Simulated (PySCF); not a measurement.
Gas-phase reaction: H2SiNH ⇌ N + 3 H + Si

Computed with PySCF (xtb for GFN2) and rigid-rotor harmonic-oscillator thermochemistry at 1 bar. † marks an energy on the PBE0/def2-TZVP geometry and frequencies; other levels use their own. MP2 and CCSD(T) freeze the core. Open shells (unrestricted): N (multiplicity 4), H (multiplicity 2), Si (multiplicity 3, electronic degeneracy 9); the rest are closed-shell singlets. GFN2 has no spin-polarisation term. Spin-orbit splitting is ignored; it lowers the true energy and changes the entropy of Si. H2SiNH: computed as isolated molecules; such fragments, hydroxides, amides, oligomers or adducts are transient or little studied in the gas. MP2 isn't extrapolated to the basis-set limit; its ΔH°(298 K) is 1275.2 kJ in def2-SVP and 1373.5 kJ in def2-TZVPP. CCSD(T) isn't extrapolated to the basis-set limit; its ΔH°(298 K) is 1271.8 kJ in def2-SVP and 1362.1 kJ in def2-TZVPP. The harmonic model lacks anharmonicity and excited electronic states, which grow with temperature; levels with a mode under 35 cm⁻¹ are left out. Warning, large T1 diagnostic: H2SiNH (CCSD(T)/def2-SVP†).

ΔH° and ΔS° at 298 K: BLYP/def2-TZVP† 1422 kJ, 420 J/K; CCSD(T)/def2-SVP† 1272 kJ, 420 J/K; CCSD(T)/def2-TZVPP† 1362 kJ, 420 J/K; GFN2-xTB 2079 kJ, 418 J/K; HF/def2-TZVP† 884 kJ, 420 J/K; MP2/def2-SVP† 1275 kJ, 420 J/K.

### Question
With the heat capacities included, give log10 K (1 bar) at 500, 1200, 1400, 2000, 2500 K from BLYP/def2-TZVP†, CCSD(T)/def2-SVP†, CCSD(T)/def2-TZVPP†, GFN2-xTB, HF/def2-TZVP†, MP2/def2-SVP†.

### Answer
```csv
T (K),BLYP/def2-TZVP†,CCSD(T)/def2-SVP†,CCSD(T)/def2-TZVPP†,GFN2-xTB,HF/def2-TZVP†,MP2/def2-SVP†
500,-126.3,-110.6,-120.1,-195.1,-70.1,-111.0
1200,-38.7,-32.1,-36.1,-67.5,-15.3,-32.3
1400,-29.7,-24.1,-27.4,-54.4,-9.6,-24.2
2000,-13.4,-9.5,-11.9,-30.8,0.6,-9.6
2500,-5.8,-2.7,-4.6,-19.8,5.4,-2.8
```
